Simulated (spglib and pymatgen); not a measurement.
Space group Amm2 (No. 38); a = 8.1445 Å, b = 5.1965 Å, c = 8.8172 Å, α = β = γ = 90.00°

| atom | site | symmetry | x | y | z |
|---|---|---|---|---|---|
| Sc | 4c | .m. | 0.2950 | 0.0000 | 0.6666 |
| Sc | 4c | .m. | 0.1734 | 0.0000 | 0.3293 |
| Al | 4c | .m. | 0.2305 | 0.0000 | 0.0062 |
| Al | 4e | m.. | 0.5000 | 0.2454 | 0.4114 |
| Co | 2b | mm2 | 0.5000 | 0.5000 | 0.6657 |
| Co | 4d | m.. | 0.0000 | 0.2674 | 0.0907 |
| Co | 2a | mm2 | 0.0000 | 0.0000 | 0.8260 |

Task: List all atoms of the conventional cell.

Result: 24 atoms, in fractional coordinates:

| atom | x | y | z |
|---|---|---|---|
| Sc | 0.2950 | 0.0000 | 0.6667 |
| Sc | 0.2950 | 0.5000 | 0.1667 |
| Sc | 0.7050 | 0.0000 | 0.6667 |
| Sc | 0.7050 | 0.5000 | 0.1667 |
| Sc | 0.1734 | 0.0000 | 0.3293 |
| Sc | 0.1734 | 0.5000 | 0.8293 |
| Sc | 0.8266 | 0.0000 | 0.3293 |
| Sc | 0.8266 | 0.5000 | 0.8293 |
| Al | 0.2305 | 0.0000 | 0.0062 |
| Al | 0.2305 | 0.5000 | 0.5062 |
| Al | 0.7695 | 0.0000 | 0.0062 |
| Al | 0.7695 | 0.5000 | 0.5062 |
| Al | 0.5000 | 0.2454 | 0.4114 |
| Al | 0.5000 | 0.2546 | 0.9114 |
| Al | 0.5000 | 0.7454 | 0.9114 |
| Al | 0.5000 | 0.7546 | 0.4114 |
| Co | 0.5000 | 0.0000 | 0.1657 |
| Co | 0.5000 | 0.5000 | 0.6657 |
| Co | 0.0000 | 0.2326 | 0.5907 |
| Co | 0.0000 | 0.2674 | 0.0907 |
| Co | 0.0000 | 0.7326 | 0.0907 |
| Co | 0.0000 | 0.7674 | 0.5907 |
| Co | 0.0000 | 0.0000 | 0.8260 |
| Co | 0.0000 | 0.5000 | 0.3260 |

Structure: Materials Project mp-1219393, relaxed with DFT. Worked out with spglib and pymatgen to 0.01 Å.
